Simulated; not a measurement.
Input:

Input for the program:
```yaml
crystal:
  periodic: [false, false, false]
  atoms:
    - {symbol: Pb, position_ang: [0.00598624, -0.00793743, 0.79534056]}
    - {symbol: Br, position_ang: [1.21098420, -1.82920560, -0.95920018]}
    - {symbol: Br, position_ang: [-1.22500910, 1.84780187, -0.90416912]}
basis:
  gaussian:
    orbitals: def2-TZVPD
hamiltonian:
  xc: {name: PBE-QIDH}
total_charge: -1
magnetization: {spin_polarized: true, initial_magnetization: 1}
correlation: {electrons: outside_noble_gas}
```

**Question.** Which total energy does the run end on?

**Answer.** -5339.74030 Eh (PBE-QIDH/def2-TZVPD). The basis has 170 functions.
